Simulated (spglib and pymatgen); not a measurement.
Simulated powder pattern, Fe Kα, λ = 1.93735 Å (kinematic, ideal powder, no thermal factors, no anomalous dispersion; the 14 strongest lines at most, above 1 %, up to 2θ = 90°):

| 2θ (°) | I/Imax (%) |
|---|---|
| 28.92 | 27 |
| 30.10 | 33 |
| 30.37 | 23 |
| 32.01 | 48 |
| 32.59 | 33 |
| 33.06 | 37 |
| 33.31 | 44 |
| 34.26 | 100 |
| 36.12 | 18 |
| 36.80 | 19 |
| 37.08 | 16 |
| 37.67 | 24 |
| 38.33 | 24 |
| 54.51 | 25 |

Q: To which candidate does the pattern belong?
(A) CsYbI3, Pnma (No. 62), a = 8.7846 Å, b = 12.3995 Å, c = 8.5711 Å, α = β = γ = 90.00°
(B) CsTlI4, P2₁/c (No. 14), a = 7.6548 Å, b = 19.4686 Å, c = 8.8445 Å, α = γ = 90.00°, β = 105.70°
(C) RbFeI4, P2₁/c (No. 14), a = 7.3584 Å, b = 18.2149 Å, c = 8.3447 Å, α = γ = 90.00°, β = 107.58°
(D) CsFeI4, P2₁/c (No. 14), a = 7.3778 Å, b = 18.6103 Å, c = 8.4631 Å, α = γ = 90.00°, β = 107.73°

A: D, CsFeI4, P2₁/c (No. 14), a = 7.3778 Å, b = 18.6103 Å, c = 8.4631 Å, α = γ = 90.00°, β = 107.73°

Other candidates: RbFeI4, DFT-relaxed, Materials Project mp-1209403; CsYbI3, DFT-relaxed, Materials Project mp-1185576; CsTlI4, DFT-relaxed, Materials Project mp-28332.

Coordinates from mp-568620 of the Materials Project (computed, not measured). (spglib and pymatgen; tolerance 0.01 Å.)
